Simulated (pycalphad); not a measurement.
Source of the numbers: pycalphad with the COST 507 light-alloy database (1999); pressure 1 atm. The database dates from 1999; later assessments differ in places, in temperatures and in the compounds included. Diffusion is slow at the low end, where real alloys seldom reach equilibrium.

Problem. How does the equilibrium phase assembly of Ti-25.14Fe (wt.%) change on cooling from 1877 °C to 227 °C?

Solution. 
| T (°C) | phases above | phases below |
|---|---|---|
| 1198.4 | liquid | bcc + liquid |
| 1081.2 | bcc + liquid | bcc |
| 1058.2 | bcc | bcc + FETI |
| 576.3 | bcc + FETI | FETI + hcp |
Changes were sought between steps of 75 K, so a narrower field can be missed.

Database names, with the compositions (at.%) that they take in these runs: FETI: Ti 50 Fe 50.
